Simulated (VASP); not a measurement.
# TeS with optPBE-vdW: from relaxation to properties, part 2 of 4

Wanted: the relaxed cell of TeS and its properties. The cell is invented: it takes the structure of a Materials Project entry for Te (space group 166 there), with some of its atoms replaced by other elements, volume scaled by an estimate. It may not be a known or stable phase.

VASP 6.6.1; optPBE-vdW; plane waves and PAW (Te, S); invented cell.

Still holding for the runs below: The k-mesh is coarse for a metal.

So far. Step 2 (Rough relaxation of the start cell): It ends with forces that vanish by symmetry and a pressure of 0.19 GPa.

### Step 3. Relaxing cell and atoms (optPBE-vdW)

Properties are meant for the cell that this level of theory prefers, so cell and atoms are relaxed first (ISIF = 3) until forces and stress are small; EDIFFG sets the threshold.

INCAR reads:

```
SYSTEM = TeS
PREC = Accurate
ENCUT = 400
EDIFF = 1E-06
NELM = 100
ISMEAR = -1
SIGMA = 0.05
LREAL = .FALSE.
ALGO = Normal
GGA = OR
AGGAC = 0
LUSE_VDW = .TRUE.
LASPH = .TRUE.
NBANDS = 12
LORBIT = 11
LWAVE = .FALSE.
LCHARG = .FALSE.
IBRION = 2
NSW = 60
ISIF = 3
EDIFFG = -0.01
```

POSCAR reads:

```
TeS
1.0
    3.8986788500      0.0000000000      0.0000000000
    0.0000000000      3.8986788500      0.0000000000
    0.0000000000      0.0000000000      3.4798008600
Te S
1 1
Direct
    0.0000000000      0.0000000000      0.5000000000
    0.5000000000      0.5000000000      0.5000000000
```

KPOINTS reads:

```
Automatic mesh
0
Gamma
7 7 8
0 0 0
```

PAW data sets: Te and S (PBE family, release 64).

The cell reached was symmetrised within 0.01 Å before this step, which raises the operations from 4 to 16, which the run then keeps.

Launch:

```console
mpirun -np 1 vasp_std
```

Output:

```text
[banner, memory and clock lines left out]
running    1 mpi-ranks, on    1 nodes
 distrk:  each k-point on    1 cores,    1 groups
 distr:  one band on    1 cores,    1 groups

 POSCAR found type information on POSCAR TeS
 POSCAR found :  2 types and       2 ions
 [... a notice as in an earlier step ...]

 [... a notice as in an earlier step ...]

 LDA part: xc-table for (Slater+PW92), standard interpolation
 POSCAR, INCAR and KPOINTS ok, starting setup
 FFT: planning ... GRIDC
 FFT: planning ... GRID_SOFT
 FFT: planning ... GRID
 WAVECAR not read
 entering main loop
       N       E                     dE             d eps       ncg     rms          rms(c)
DAV:   1     0.472569851191E+02    0.47257E+02   -0.42849E+03  1200   0.675E+02
DAV:   2    -0.761126205063E+00   -0.48018E+02   -0.45280E+02  1664   0.123E+02
DAV:   3    -0.352212191610E+01   -0.27610E+01   -0.27475E+01  1496   0.328E+01
DAV:   4    -0.355641962432E+01   -0.34298E-01   -0.34289E-01  1508   0.450E+00
DAV:   5    -0.355700033615E+01   -0.58071E-03   -0.58067E-03  1544   0.545E-01    0.111E+01
DAV:   6    -0.321201182872E+01    0.34499E+00   -0.19237E+00  1392   0.532E+00    0.692E+00
DAV:   7    -0.321521866674E+01   -0.32068E-02   -0.10632E-01  1448   0.189E+00    0.389E+00
DAV:   8    -0.321639673450E+01   -0.11781E-02   -0.17194E-02  1432   0.786E-01    0.421E-01
DAV:   9    -0.321579480067E+01    0.60193E-03   -0.45231E-03  1464   0.301E-01    0.174E-01
DAV:  10    -0.321584397721E+01   -0.49177E-04   -0.68861E-04  1424   0.140E-01    0.986E-02
DAV:  11    -0.321585000420E+01   -0.60270E-05   -0.89309E-05  1444   0.572E-02    0.354E-02
DAV:  12    -0.321585095919E+01   -0.95499E-06   -0.98292E-06  1476   0.196E-02
   1 F= -.32158510E+01 E0= -.32117797E+01  d E =-.321585E+01
 curvature:   0.00 expect dE= 0.000E+00 dE for cont linesearch  0.000E+00
 trial: gam= 0.00000 g(F)=  0.000E+00 g(S)=  0.647E-02 ort = 0.000E+00 (trialstep = 0.100E+01)
 search vector abs. value=  0.647E-02
 bond charge predicted
       N       E                     dE             d eps       ncg     rms          rms(c)
DAV:   1    -0.322604983473E+01   -0.10200E-01   -0.37792E-01  1276   0.350E+00    0.840E-01
DAV:   2    -0.322159059310E+01    0.44592E-02   -0.14250E-02  1424   0.762E-01    0.243E-01
DAV:   3    -0.321939086730E+01    0.21997E-02   -0.22655E-03  1420   0.263E-01    0.816E-02
DAV:   4    -0.321909404690E+01    0.29682E-03   -0.79134E-04  1464   0.159E-01    0.493E-02
DAV:   5    -0.321910207675E+01   -0.80298E-05   -0.38824E-05  1352   0.419E-02    0.245E-02
DAV:   6    -0.321910265886E+01   -0.58211E-06   -0.28867E-06  1432   0.116E-02
   2 F= -.32191027E+01 E0= -.32155899E+01  d E =-.325170E-02
[...]
3 F= -.32191036E+01 E0= -.32155822E+01  d E =-.325269E-02
[...]
4 F= -.32208507E+01 E0= -.32177643E+01  d E =-.174702E-02
[...]
5 F= -.32209412E+01 E0= -.32179654E+01  d E =-.183759E-02
[...]
6 F= -.32209685E+01 E0= -.32179146E+01  d E =-.272223E-04
 trial-energy change:   -0.000027  1 .order   -0.000026   -0.000204    0.000152
 step:   0.6084(harm=  0.6084)  dis= 0.00000  next Energy=    -3.221000 (dE=-0.585E-04)
 bond charge predicted
       N       E                     dE             d eps       ncg     rms          rms(c)
DAV:   1    -0.322105460397E+01   -0.86322E-04   -0.24840E-03  1296   0.285E-01    0.747E-02
DAV:   2    -0.322102140178E+01    0.33202E-04   -0.10074E-04  1456   0.634E-02    0.265E-02
DAV:   3    -0.322100534217E+01    0.16060E-04   -0.15958E-05  1384   0.227E-02    0.818E-03
DAV:   4    -0.322100245236E+01    0.28898E-05   -0.58335E-06  1384   0.135E-02    0.913E-03
DAV:   5    -0.322100245622E+01   -0.38536E-08   -0.22990E-07   672   0.336E-03
   7 F= -.32210025E+01 E0= -.32179845E+01  d E =-.612179E-04
 curvature:  -0.34 expect dE=-0.602E-06 dE for cont linesearch -0.600E-07
 trial: gam= 0.00000 g(F)=  0.407E-64 g(S)=  0.175E-05 ort =-0.616E-05 (trialstep = 0.971E+00)
 search vector abs. value=  0.175E-05
 reached required accuracy - stopping structural energy minimisation
```

The job ended after 3 min (1 MPI rank of Intel Xeon Platinum 8259CL at 2.50GHz (Skylake/Cascade Lake), shared host; peak memory 0.31 GiB).

OUTCAR, selected parts (step 3):

```text
  LATTYP: Found a simple tetragonal cell.
 ALAT       =     3.8986788500
 C/A-ratio  =     0.8925589908

 Subroutine GETGRP returns: Found 16 space group operations
 (whereof 16 operations were pure point group operations)

The static configuration has the point symmetry D_4h.

 Found     50 irreducible k-points:

   k-points           NKPTS =     50   k-points in BZ     NKDIM =     50   number of bands    NBANDS=     12

   dimension x,y,z NGX =    28 NGY =   28 NGZ =   24
   dimension x,y,z NGXF=    56 NGYF=   56 NGZF=   48

   ENCUT  =  400.0 eV  29.40 Ry    5.42 a.u.   6.36  6.36  5.67*2*pi/ulx,y,z

   NELECT =      12.0000    total number of electrons

 E-fermi :   5.7758

 k-point     1 :       0.0000    0.0000    0.0000
  band No.  band energies     occupation
      1      -8.9901      2.00000
      2      -3.4990      2.00000
      3       1.2635      2.00000
      4       1.2635      2.00000
      5       4.2558      2.00000
      6       8.3356      0.00000
      7       8.5178      0.00000
      8       8.5178      0.00000
      9       8.9159      0.00000
     10      10.6977      0.00000
    ...

 k-point     2 :       0.1429    0.0000    0.0000
  band No.  band energies     occupation
      1      -8.8242      2.00000
      2      -4.0119      2.00000
      3       1.4564      2.00000
      4       1.6313      2.00000
      5       4.3879      2.00000
      6       7.6363      0.00000
      7       7.7252      0.00000
      8       8.1100      0.00000
      9       9.6614      0.00000
     10      10.8815      0.00000
    ...

Total vdW correction in eV:      1.9927908

  Total        0.0039957      0.0039957      0.0063628      0.0000000     -0.0000000     -0.0000000
  in kB        0.1220756      0.1220756      0.1943954      0.0000000     -0.0000000     -0.0000000
  external PRESSURE =       0.1461822 kB  Pullay stress =       0.0000000 kB

  energy-cutoff  :      400.00
  volume of cell :       52.44
      direct lattice vectors                 reciprocal lattice vectors
     3.920186834  0.000000000 -0.000000000     0.255089883  0.000000000  0.000000000
     0.000000000  3.920186834 -0.000000000    -0.000000000  0.255089883 -0.000000000
     0.000000000  0.000000000  3.412381950     0.000000000  0.000000000  0.293050431

 POSITION                                       TOTAL-FORCE (eV/Angst)
 -----------------------------------------------------------------------------------
      0.00000      0.00000      1.70619         0.000000     -0.000000      0.000000
      1.96009      1.96009      1.70619         0.000000      0.000000      0.000000
 -----------------------------------------------------------------------------------
    total drift:                                0.000000      0.000000      0.000000

  FREE ENERGIE OF THE ION-ELECTRON SYSTEM (eV)
  ---------------------------------------------------
  free  energy   TOTEN  =        -3.2210024562 eV

  energy  without entropy=       -3.2149665713  energy(sigma->0) =       -3.21798451

Total vdW correction in eV:      1.9927993

 total charge
# of ion       s       p       d       tot
------------------------------------------
    1        1.458   1.689   0.059   3.206
    2        1.408   2.205   0.000   3.613
--------------------------------------------------
tot          2.865   3.895   0.059   6.819

[... 1 part as in an earlier step ...]

[... 7 further parts left out ...]
```

CONTCAR:

```
TeS
   1.00000000000000
     3.9201868337250962    0.0000000000000000   -0.0000000000000000
     0.0000000000000000    3.9201868337250962   -0.0000000000000000
     0.0000000000000000    0.0000000000000000    3.4123819499309751
  Te              S
     1     1
Direct
     0.0000000000000000    0.0000000000000000    0.5000000000000000
     0.5000000000000000    0.5000000000000000    0.5000000000000000
```

The run keeps the 16 symmetry operations of its start, so it cannot find a distortion of lower symmetry.

Step by step:

| step | energy less that of the first step (eV) | largest force (eV/Å) | pressure (GPa) | volume (Å³) |
| --- | --- | --- | --- | --- |
| 1 | 0.0000 | 0.0000 | 0.28 | 52.89 |
| 2 | -0.0033 | 0.0000 | -0.57 | 53.25 |
| 3 | -0.0033 | 0.0000 | -0.56 | 53.24 |
| 4 | -0.0050 | 0.0000 | -0.24 | 52.69 |
| 5 | -0.0051 | 0.0000 | -0.12 | 52.51 |
| 6 | -0.0051 | 0.0000 | 0.10 | 52.39 |
| 7 | -0.0052 | 0.0000 | 0.01 | 52.44 |

| conventional cell, symmetrised | before | after | change |
| --- | --- | --- | --- |
| a (Å) | 3.899 | 3.920 | +0.6 % |
| b (Å) | 3.899 | 3.920 | +0.6 % |
| c (Å) | 3.480 | 3.412 | -1.9 % |
| volume (Å³/atom) | 26.45 | 26.22 | -0.9 % |

The relaxed structure:

```
Te S
1.0
     3.92019    0.00000    0.00000
     0.00000    3.92019    0.00000
     0.00000    0.00000    3.41238
Te S
1 1
Direct
  0.00000 0.00000 0.50000
  0.50000 0.50000 0.50000
```

Numbers from this step:

```yaml
irreducible_k_points: 50
symmetry_operations: 16
free_energy_toten: -3.221 eV
energy_at_zero_smearing: -3.218 eV
fermi_energy: 5.776 eV
pressure: 0.01462 GPa
scf_cycles_over_all_ionic_steps: 42
```

It ends with forces that vanish by symmetry and a pressure of 0.01 GPa.

### Step 4. Density, ELF and potential (optPBE-vdW)

The relaxed cell gets a fresh self-consistent run, on a basis set for its own volume, to fix the density and to check the remaining stress.

INCAR, as its differences from that of step 3:

```diff
@@ -16,6 +16,5 @@
 LWAVE = .FALSE.
-LCHARG = .FALSE.
-IBRION = 2
-NSW = 60
-ISIF = 3
-EDIFFG = -0.01
+LCHARG = .TRUE.
+ISIF = 2
+LELF = .TRUE.
+LVHAR = .TRUE.
```

POSCAR reads:

```
TeS
1.0
    3.9201868337      0.0000000000      0.0000000000
    0.0000000000      3.9201868337      0.0000000000
    0.0000000000      0.0000000000      3.4123819499
Te S
1 1
Direct
    0.0000000000      0.0000000000      0.5000000000
    0.5000000000      0.5000000000      0.5000000000
```

KPOINTS is that of step 3.

Launch:

```console
mpirun -np 1 vasp_std
```

Output:

```text
[... set-up lines as in an earlier step ...]
 entering main loop
       N       E                     dE             d eps       ncg     rms          rms(c)
DAV:   1     0.447968050078E+02    0.44797E+02   -0.42654E+03  1200   0.675E+02
DAV:   2    -0.997647130886E+00   -0.45794E+02   -0.43687E+02  1640   0.121E+02
DAV:   3    -0.355003073400E+01   -0.25524E+01   -0.25372E+01  1492   0.319E+01
DAV:   4    -0.358097654146E+01   -0.30946E-01   -0.30939E-01  1512   0.432E+00
DAV:   5    -0.358153425929E+01   -0.55772E-03   -0.55770E-03  1564   0.550E-01    0.110E+01
DAV:   6    -0.321627899107E+01    0.36526E+00   -0.20145E+00  1396   0.544E+00    0.693E+00
DAV:   7    -0.322043135751E+01   -0.41524E-02   -0.10928E-01  1444   0.192E+00    0.382E+00
DAV:   8    -0.322147259169E+01   -0.10412E-02   -0.18628E-02  1428   0.782E-01    0.395E-01
DAV:   9    -0.322087703250E+01    0.59556E-03   -0.54957E-03  1464   0.328E-01    0.162E-01
DAV:  10    -0.322091623636E+01   -0.39204E-04   -0.88507E-04  1444   0.156E-01    0.995E-02
DAV:  11    -0.322092153786E+01   -0.53015E-05   -0.11155E-04  1492   0.634E-02    0.376E-02
DAV:  12    -0.322092350742E+01   -0.19696E-05   -0.11371E-05  1444   0.225E-02    0.204E-02
DAV:  13    -0.322092359085E+01   -0.83434E-07   -0.23021E-06  1160   0.888E-03
   1 F= -.32209236E+01 E0= -.32179059E+01  d E =-.603544E-02
```

It took 41 s on 1 MPI rank; peak memory 0.31 GiB.

OUTCAR, selected parts (step 4):

```text
  LATTYP: Found a simple tetragonal cell.
 ALAT       =     3.9201868337
 C/A-ratio  =     0.8704641117

The static configuration has the point symmetry D_4h.

 Found     50 irreducible k-points:

   ENCUT  =  400.0 eV  29.40 Ry    5.42 a.u.   6.39  6.39  5.56*2*pi/ulx,y,z

   NELECT =      12.0000    total number of electrons

 E-fermi :   5.7757

 k-point     1 :       0.0000    0.0000    0.0000
  band No.  band energies     occupation
      1      -8.9902      2.00000
      2      -3.4991      2.00000
      3       1.2633      2.00000
      4       1.2633      2.00000
      5       4.2557      2.00000
      6       8.3356      0.00000
      7       8.5176      0.00000
      8       8.5176      0.00000
      9       8.9157      0.00000
     10      10.6976      0.00000
    ...

 k-point     2 :       0.1429    0.0000    0.0000
  band No.  band energies     occupation
      1      -8.8244      2.00000
      2      -4.0120      2.00000
      3       1.4563      2.00000
      4       1.6311      2.00000
      5       4.3878      2.00000
      6       7.6361      0.00000
      7       7.7250      0.00000
      8       8.1099      0.00000
      9       9.6612      0.00000
     10      10.8814      0.00000
    ...

Total vdW correction in eV:      1.9927990

  Total        0.0037611      0.0037611      0.0088812      0.0000000     -0.0000000      0.0000000
  in kB        0.1149076      0.1149076      0.2713391      0.0000000     -0.0000000      0.0000000
  external PRESSURE =       0.1670514 kB  Pullay stress =       0.0000000 kB

  energy-cutoff  :      400.00
  volume of cell :       52.44
      direct lattice vectors                 reciprocal lattice vectors
     3.920186834  0.000000000  0.000000000     0.255089883  0.000000000  0.000000000
     0.000000000  3.920186834  0.000000000     0.000000000  0.255089883  0.000000000
     0.000000000  0.000000000  3.412381950     0.000000000  0.000000000  0.293050431

 POSITION                                       TOTAL-FORCE (eV/Angst)
 -----------------------------------------------------------------------------------
      0.00000      0.00000      1.70619         0.000000      0.000000      0.000000
      1.96009      1.96009      1.70619         0.000000      0.000000      0.000000
 -----------------------------------------------------------------------------------
    total drift:                                0.000000      0.000000      0.000000

  FREE ENERGIE OF THE ION-ELECTRON SYSTEM (eV)
  ---------------------------------------------------
  free  energy   TOTEN  =        -3.2209235909 eV

  energy  without entropy=       -3.2148881502  energy(sigma->0) =       -3.21790587

Total vdW correction in eV:      1.9927838

[... 5 parts as in an earlier step ...]

[... 6 further parts left out ...]
```

This step gave:

```yaml
scf_cycles: 13
pressure: 0.01671 GPa
```

Valence electrons inside each PAW sphere by angular momentum. Sphere charges, by row:

| atom | s (e) | p (e) | d (e) | tot (e) |
| --- | --- | --- | --- | --- |
| Te1 | 1.458 | 1.689 | 0.059 | 3.206 |
| S2 | 1.408 | 2.205 | 0 | 3.613 |

Electrostatic potential energy in the ab plane at fractional z = 0.500, with atoms of Te and S within 0.2 Å of it. With pseudopotentials it is smooth inside the atoms' cores, unlike the true potential.

Ten even steps from '_' (-100 eV) to '@' (2 eV), each cell a mean:
```
____--**@@@@@@@@@@@@%%++::__
..::++%%@@@@@@@@@@@@@@##==::
++**##@@@@@@@@@@@@@@@@%%##++
%%%%@@@@@@@@%%%%%%@@@@@@@@%%
@@@@@@@@@@##++==++%%@@@@@@@@
@@@@@@@@%%==....::++%%@@@@@@
@@@@@@@@##--____..==%%@@@@@@
@@@@@@@@%%==..__..++%%@@@@@@
@@@@@@@@@@**==--==##@@@@@@@@
@@@@@@@@@@@@%%##%%@@@@@@@@@@
**##%%@@@@@@@@@@@@@@@@@@%%**
::--**%%@@@@@@@@@@@@@@##++--
__..--##@@@@@@@@@@@@%%**::__
____::**@@@@@@@@@@@@%%++..__
```
Columns run along a (3.9 Å; values clipped at the 3rd and 97th percentile), rows up along b (3.9 Å). Atoms in or near the plane, at fractional coordinates: Te at (0.00, 0.00), S at (0.50, 0.50).

ELF in the ab plane at fractional z = 0.500, with atoms of Te and S within 0.2 Å of it. It is the smooth field of the valence electrons, not physical close to the nuclei.

Ten even steps from '0' (0.08) to '9' (0.83), each cell a mean:
```
89997300148998
99996321247999
99975556556899
88656888876678
44458999997544
11369976898521
00379853698610
01369965798520
33368998998533
77657899986567
99865667655799
99986333346999
89997310148999
78997300148998
```
Columns run along a (3.9 Å), rows up along b (3.9 Å). Atoms in or near the plane, at fractional coordinates: Te at (0.00, 0.00), S at (0.50, 0.50).

Valence density in the ab plane at fractional z = 0.500, with atoms of Te and S within 0.2 Å of it. It is the smooth field of the valence electrons, not physical close to the nuclei.

Ten even steps from '0' (-0.3 e/Å³) to '9' (1.0 e/Å³), each cell a mean:
```
13554333335552
45654333344555
55554444444555
55445677655445
33446899975443
33357986996433
33358952697433
33357975897433
33446999986433
44445678765444
55554455544555
55654433344565
23554333335553
02554333335541
```
Columns run along a (3.9 Å), rows up along b (3.9 Å). Atoms in or near the plane, at fractional coordinates: Te at (0.00, 0.00), S at (0.50, 0.50).

In this run the pressure is 0.02 GPa, small enough to go on.

[end of part 2 of 4]

[Lines on the potential files, build, host, timing and source positions are cut from VASP's logs without a mark.]

[Logs are printed without paths, hosts, clocks, repeated set-up lines and the standing remarks that a program may print on its own settings, such as how far it seeks lower states.]

[Hosts, paths, dates, database ids (printed as entryN), source tags and the programs' standing remarks are cut or masked in the printed files.]

[A measured line is paired with the nearest computed mode of its activity, which favours agreement.]

[In band tables of VASP the shares of atoms and orbitals are scaled to a sum of 1 inside the atoms' spheres.]
